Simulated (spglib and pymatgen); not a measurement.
# PrNiAs in P6₃/mmc

Space group P6₃/mmc (No. 194); a = b = 4.1169 Å, c = 16.3465 Å, α = β = 90.00°, γ = 120.00°

| atom | site | symmetry | x | y | z |
|---|---|---|---|---|---|
| Pr | 2b | -6m2 | 0.0000 | 0.0000 | 0.2500 |
| Pr | 2a | -3m. | 0.0000 | 0.0000 | 0.0000 |
| Ni | 4f | 3m. | 0.3333 | 0.6667 | 0.1259 |
| As | 4f | 3m. | 0.6667 | 0.3333 | 0.1241 |

Problem. Decompose the zone-centre vibrations into irreducible representations and say which are IR or Raman active.

Solution. Point group 6/mmm, 12 atoms in the primitive cell, 36 modes. Γ = 2A1g + 3B1g + 2E1g + 3E2g + 4A2u + 3B2u + 4E1u + 3E2u. Acoustic: A2u + E1u. IR active: 3A2u + 3E1u. Raman active: 2A1g + 2E1g + 3E2g. Silent: 3B1g + 3B2u + 3E2u. (Labels as in phonopy's character tables, standard setting.)

Problem. Can this crystal be polar, piezoelectric or chiral, and how many independent tensor components has it?

Solution. 
| Property | Value |
|---|---|
| Point group | 6/mmm |
| Centre of inversion | yes |
| Chiral (Sohncke) group | no |
| Spontaneous polarisation | forbidden |
| Dielectric tensor | 2 independent; non-zero ε11, ε22, ε33 |
| Piezoelectric tensor | all zero |
| Elastic tensor | 5 independent; non-zero C11, C12, C13, C22, C23, C33, C44, C55, C66 |

(Cartesian frame: a along x, b in the xy plane; Voigt indices.)

The structure is the DFT-relaxed one (GGA, GGA+U or r2SCAN) of Materials Project entry mp-1209365. Analysis: spglib and pymatgen, 0.01 Å.
